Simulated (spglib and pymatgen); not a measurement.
**Ba2Cu(PO4)2 structure problem**

```yaml
crystal:
  lattice:
    - [6.11741, -2.57169, 0.00000]
    - [6.11741, 2.57169, 0.00000]
    - [-1.87166, 0.00000, 6.65787]
  atoms:
    - { symbol: Ba, position: [0.82641, 0.82641, 0.78485] }
    - { symbol: Ba, position: [0.17359, 0.17359, 0.21515] }
    - { symbol: Cu, position: [0.50000, 0.50000, 0.50000] }
    - { symbol: P, position: [0.86727, 0.86727, 0.29861] }
    - { symbol: P, position: [0.13273, 0.13273, 0.70139] }
    - { symbol: O, position: [0.87756, 0.36484, 0.56314] }
    - { symbol: O, position: [0.12244, 0.63516, 0.43686] }
    - { symbol: O, position: [0.63516, 0.12244, 0.43686] }
    - { symbol: O, position: [0.36484, 0.87756, 0.56314] }
    - { symbol: O, position: [0.74572, 0.74572, 0.15946] }
    - { symbol: O, position: [0.25428, 0.25428, 0.84054] }
    - { symbol: O, position: [0.04686, 0.04686, 0.82294] }
    - { symbol: O, position: [0.95314, 0.95314, 0.17706] }
```

Q: Convert this structure to an XYZ file.

A: 
```xyz
13
Lattice="6.1174 -2.5717 0.0000 6.1174 2.5717 0.0000 -1.8717 0.0000 6.6579" Properties=species:S:1:pos:R:3 pbc="T T T"
Ba     8.6420     0.0000     5.2254
Ba     1.7212     0.0000     1.4324
Cu     5.1816     0.0000     3.3289
P     10.0520     0.0000     1.9881
P      0.3112     0.0000     4.6698
O      6.5463    -1.3186     3.7493
O      3.8169     1.3186     2.9086
O      3.8169    -1.3186     2.9086
O      6.5463     1.3186     3.7493
O      8.8253     0.0000     1.0617
O      1.5379     0.0000     5.5962
O     -0.9669     0.0000     5.4790
O     11.3301     0.0000     1.1788
```

Coordinates from mp-9372 of the Materials Project (computed, not measured). Worked out with spglib and pymatgen to 0.01 Å.
